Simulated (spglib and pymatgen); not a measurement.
```cif
data_Co4Ga4Ho4
_chemical_formula_sum 'Ho4 Ga4 Co4'
_space_group_name_H-M_alt 'Pnma'
_space_group_IT_number 62
_space_group_name_Hall '-P 2ac 2n'
_cell_length_a 6.98506
_cell_length_b 4.37018
_cell_length_c 6.73565
_cell_angle_alpha 90.000
_cell_angle_beta 90.000
_cell_angle_gamma 90.000
loop_
_atom_site_label
_atom_site_type_symbol
_atom_site_symmetry_multiplicity
_atom_site_Wyckoff_symbol
_atom_site_fract_x
_atom_site_fract_y
_atom_site_fract_z
_atom_site_occupancy
Ho1 Ho 4 c 0.02407 0.25000 0.30418 1
Ga1 Ga 4 c 0.19529 0.25000 0.89126 1
Co1 Co 4 c 0.15009 0.75000 0.06270 1
```

Which lines does a powder of this crystal give with Cu Kα radiation (λ = 1.54184 Å)?

Simulated powder pattern, Cu Kα, λ = 1.54184 Å (kinematic, ideal powder, no thermal factors, no anomalous dispersion; the 30 strongest lines at most, above 1 %, up to 2θ = 90°):

| 2θ (°) | I/Imax (%) | hkl |
|---|---|---|
| 24.28 | 25 | (011) |
| 25.50 | 10 | (200) |
| 26.47 | 6.6 | (002) |
| 35.50 | 100 | (211) |
| 36.04 | 61 | (112) |
| 37.08 | 26 | (202) |
| 41.01 | 21 | (301) |
| 41.32 | 40 | (020) |
| 42.28 | 17 | (103) |
| 42.65 | 8.0 | (212) |
| 45.41 | 30 | (013) |
| 46.19 | 6.5 | (311) |
| 54.27 | 5.8 | (401) |
| 56.71 | 15 | (222) |
| 56.98 | 6.3 | (303) |
| 58.55 | 12 | (411) |
| 59.63 | 14 | (321) |
| 59.64 | 5.7 | (402) |
| 60.38 | 7.9 | (114) |
| 60.60 | 12 | (123) |
| 71.30 | 7.1 | (105) |
| 71.57 | 13 | (231) |
| 71.90 | 7.9 | (132) |
| 72.58 | 17 | (314) |
| 72.78 | 6.1 | (323) |
| 75.14 | 5.7 | (422) |
| 77.06 | 6.0 | (512) |
| 78.22 | 5.6 | (033) |
| 85.89 | 8.8 | (125) |
| 86.52 | 5.5 | (610) |

Structure: Materials Project mp-1103576, relaxed with DFT. By spglib and pymatgen, symprec 0.01 Å.
